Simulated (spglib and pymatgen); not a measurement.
**FeSO₄ in Cmcm**

Space group Cmcm (No. 63); a = 5.2725 Å, b = 7.9510 Å, c = 6.5223 Å, α = β = γ = 90.00°

```json
[
 {"atom": "Fe", "site": "4a", "symmetry": "2/m..", "x": "0.0000", "y": "0.0000", "z": "0.0000"},
 {"atom": "S", "site": "4c", "symmetry": "m2m", "x": "0.0000", "y": "0.3496", "z": "0.2500"},
 {"atom": "O", "site": "8g", "symmetry": "..m", "x": "0.2310", "y": "0.4581", "z": "0.2500"},
 {"atom": "O", "site": "8f", "symmetry": "m..", "x": "0.0000", "y": "0.2480", "z": "0.0636"}
]
```

### Question
List all atoms of the conventional cell.

### Answer
24 atoms, in fractional coordinates:

```json
[
 {"atom": "Fe", "x": "0.0000", "y": "0.0000", "z": "0.0000"},
 {"atom": "Fe", "x": "0.0000", "y": "0.0000", "z": "0.5000"},
 {"atom": "Fe", "x": "0.5000", "y": "0.5000", "z": "0.0000"},
 {"atom": "Fe", "x": "0.5000", "y": "0.5000", "z": "0.5000"},
 {"atom": "S", "x": "0.0000", "y": "0.3496", "z": "0.2500"},
 {"atom": "S", "x": "0.0000", "y": "0.6504", "z": "0.7500"},
 {"atom": "S", "x": "0.5000", "y": "0.1504", "z": "0.7500"},
 {"atom": "S", "x": "0.5000", "y": "0.8496", "z": "0.2500"},
 {"atom": "O", "x": "0.2310", "y": "0.4581", "z": "0.2500"},
 {"atom": "O", "x": "0.2310", "y": "0.5419", "z": "0.7500"},
 {"atom": "O", "x": "0.2690", "y": "0.0419", "z": "0.7500"},
 {"atom": "O", "x": "0.2690", "y": "0.9581", "z": "0.2500"},
 {"atom": "O", "x": "0.7310", "y": "0.0419", "z": "0.7500"},
 {"atom": "O", "x": "0.7310", "y": "0.9581", "z": "0.2500"},
 {"atom": "O", "x": "0.7690", "y": "0.4581", "z": "0.2500"},
 {"atom": "O", "x": "0.7690", "y": "0.5419", "z": "0.7500"},
 {"atom": "O", "x": "0.0000", "y": "0.2480", "z": "0.0636"},
 {"atom": "O", "x": "0.0000", "y": "0.2480", "z": "0.4364"},
 {"atom": "O", "x": "0.0000", "y": "0.7520", "z": "0.5636"},
 {"atom": "O", "x": "0.0000", "y": "0.7520", "z": "0.9364"},
 {"atom": "O", "x": "0.5000", "y": "0.2520", "z": "0.5636"},
 {"atom": "O", "x": "0.5000", "y": "0.2520", "z": "0.9364"},
 {"atom": "O", "x": "0.5000", "y": "0.7480", "z": "0.0636"},
 {"atom": "O", "x": "0.5000", "y": "0.7480", "z": "0.4364"}
]
```

Coordinates from mp-19112 of the Materials Project (computed, not measured). By spglib and pymatgen, symprec 0.01 Å.
